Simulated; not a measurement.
# Tunnelling decay and corrugation (stack of layers): Ti2NCl2 MXene, 2 layers, AA; Y2CS2 MXene, 2 layers, AB; and others

A simple barrier model says that the current falls as exp(−2κz) with κ = 0.512 √φ (Å⁻¹, φ in eV). How well does that hold over real surfaces, and how fast does atomic contrast fade as the tip draws back?

**Method.** Plane waves with PAW datasets (the program's set soft_2), functional as listed; relaxed slabs, Tersoff-Hamann images of the filled states within the window listed under the Fermi level. κ is fitted to the planar mean between 3 and 5 Å over the top atom; the model's barrier is the work function plus half the window. A setpoint is the mean density at the height named.

Results:

| surface | functional | work function (eV) | window (eV) | κ, model (Å⁻¹) | κ, fitted (Å⁻¹) | near setpoint (Å): corrugation (Å) | far setpoint (Å): corrugation (Å) |
| --- | --- | --- | --- | --- | --- | --- | --- |
| Ti2NCl2 MXene, 2 layers, AA | PBE-D3(BJ) | 4.28 | 0.80 | 1.11 | 1.34 | 3: 0.270 | 4.5: 0.083 |
| Ti2CF2 MXene, 3 layers, AA | PBE-D4 | 4.80 | 0.80 | 1.17 | 1.34 | 3: 0.267 | 4.5: 0.077 |
| Ta2NOS MXene, 2 layers, AB | PBE-D4 | 5.02 | 1.20 | 1.21 | 1.33 | 2.5: 0.382 | 4: 0.095 |
| W2CS2 MXene, 2 layers, AB | PBE-D4 | 5.06 | 1.20 | 1.22 | 1.27 | 3: 0.217 | 5: 0.027 |
| 1T-MnSeTe, 2 layers, AA | LDA | 5.27 | 0.80 | 1.22 | 1.26 | 3: 0.275 | 4.5: 0.074 |
| 1T-CrSe2, 2 layers, AB | PBE-D3(BJ) | 5.43 | 1.00 | 1.25 | 1.29 | 2.5: 0.546 | 4: 0.129 |
| 1T-PbSTe, 2 layers, AA | PBE-D3(BJ) | 5.93 | 0.80 | 1.29 | 1.40 | 2.5: 0.741 | 4: 0.293 |
| V2NO2 MXene, 2 layers, AA | r2SCAN-D4 | 6.18 | 0.80 | 1.31 | 1.55 | 3: 0.203 | 4.5: 0.076 |
| Cr2CO2 MXene, 2 layers, AA | PBE-D3(BJ) | 6.24 | 1.20 | 1.34 | 1.44 | 2.5: 0.401 | 4: 0.095 |
| Y2CS2 MXene, 2 layers, AB | PBE-D4 | 6.94 | 1.00 | 1.40 | 1.52 | 3: 0.734 | 4.5: 0.293 |

**Answer.** The fitted κ is 1.03 to 1.21 times the model's, and larger in 10 of 10. Momentum along the surface adds to κ² and raises it, while a barrier that has not reached its full height this near the surface lowers it. Worked for Ti2NCl2 MXene, 2 layers, AA: 0.512 × √(4.28 + 0.40) = 1.11 Å⁻¹; with the fitted 1.34 Å⁻¹ the current falls by exp(2 × 1.34) = 14.6 per Å. Where it is still over 0.005 Å at the far setpoint (10 rows), the corrugation falls by a factor of 1.8 to 2.8 per Å.

**Limits.** The model has an s-wave tip and no forces between tip and sample. Semilocal potentials reach the vacuum level too fast, without an image tail. The surfaces are built from prototypes and need not be the stable ones; functionals, windows and heights differ between rows (the narrowest window from 0.2 eV on is taken, and runs with charge in the vacuum are left out), and rows with Cr, Mn, Fe, Co, Ni or Gd rest on one magnetic start or none. The table is a selection: not every member that was run is listed.

Measured cost of this study's runs, whether or not they are used above, on shared hosts:

| run | level | formula | atoms | k-mesh | cutoff | hardware | runs | wall time |
| --- | --- | --- | --- | --- | --- | --- | --- | --- |
| cell relaxation | PBE-D3(BJ), spin-polarised | Ti2NCl2; Cr2CO2 | 10 | 10×10×1 to 11×11×1 | 420 eV | 4 threads of Arm Neoverse V2 | 2 | 2.2 to 4.7 min each |
| SCF and DOS | PBE-D3(BJ) | Ti2NCl2 | 10 | 24×24×1 | 420 eV | 4 threads of Arm Neoverse V2 | 1 | 60 s |
| cell relaxation | PBE-D4, spin-polarised | Ti2CF2 | 15 | 10×10×1 | 420 eV | 4 threads of Intel Xeon Platinum 8259CL at 2.50GHz (Skylake/Cascade Lake) | 1 | 5.6 min |
| SCF and DOS | PBE-D4 | Ti2CF2 | 15 | 24×24×1 | 600 eV | 4 threads of Intel Xeon Platinum 8259CL at 2.50GHz (Skylake/Cascade Lake) | 1 | 2.4 min |
| cell relaxation | PBE-D4, spin-polarised | Ta2SNO | 10 | 10×10×1 | 420 eV | 4 threads of Arm Neoverse V2 | 1 | 3.4 min |
| SCF and DOS | PBE-D4 | Ta2SNO; Y2CS2 | 10 | 18×18×1 to 24×24×1 | 420 eV | 4 threads of Arm Neoverse V2 | 2 | 27 to 35 s each |
| cell relaxation | PBE-D4 | W2CS2 | 10 | 10×10×1 | 420 eV | 4 threads of Arm Neoverse V1 | 1 | 87 s |
| SCF and DOS | PBE-D4 | W2CS2 | 10 | 24×24×1 | 420 eV | 4 threads of Arm Neoverse V1 | 1 | 52 s |
| SCF | LDA | W2CS2 | 10 | 24×24×1 | 420 eV | 4 threads of Arm Neoverse V1 | 1 | 41 s |
| SCF | RPBE | W2CS2 | 10 | 24×24×1 | 420 eV | 4 threads of Arm Neoverse V1 | 1 | 41 s |
| cell relaxation | LDA, spin-polarised | MnTeSe | 6 | 9×9×1 | 420 eV | 4 threads of Arm Neoverse N1 | 1 | 10 min |
| SCF and DOS | LDA, spin-polarised | MnTeSe | 6 | 18×18×1 | 420 eV | 4 threads of Arm Neoverse N1 | 1 | 4.1 min |
| cell relaxation | PBE-D3(BJ), spin-polarised | CrSe2 | 6 | 10×10×1 | 420 eV | 4 threads of Intel Xeon Platinum 8375C at 2.90GHz (Ice Lake) | 1 | 1.7 min |
| SCF and DOS | PBE-D3(BJ), spin-polarised | CrSe2 | 6 | 24×24×1 | 420 eV | 4 threads of Intel Xeon Platinum 8375C at 2.90GHz (Ice Lake) | 1 | 1.7 min |
| cell relaxation | PBE-D3(BJ) | TePbS | 6 | 9×9×1 | 420 eV | 2 threads of Arm Neoverse N1 | 1 | 7.1 min |
| SCF and DOS | PBE-D3(BJ) | TePbS | 6 | 18×18×1 | 420 eV | 2 threads of Arm Neoverse N1 | 1 | 84 s |
| cell relaxation | r2SCAN-D4, spin-polarised | V2NO2 | 10 | 11×11×1 | 500 eV | 4 threads of Arm Neoverse V2 | 1 | 4.8 min |
| SCF and DOS | r2SCAN-D4, spin-polarised | V2NO2 | 10 | 24×24×1 | 500 eV | 4 threads of Arm Neoverse V2 | 1 | 3.8 min |
| SCF and DOS | PBE-D3(BJ), spin-polarised | Cr2CO2 | 10 | 24×24×1 | 420 eV | 4 threads of Arm Neoverse V2 | 1 | 1.9 min |
| cell relaxation | PBE-D4 | Y2CS2 | 10 | 9×9×1 | 420 eV | 4 threads of Arm Neoverse V2 | 1 | 2.1 min |
| SCF | LDA | Y2CS2 | 10 | 18×18×1 | 420 eV | 4 threads of Arm Neoverse V2 | 1 | 24 s |
| SCF | r2SCAN | Y2CS2 | 10 | 18×18×1 | 500 eV | 4 threads of Arm Neoverse V2 | 1 | 44 s |
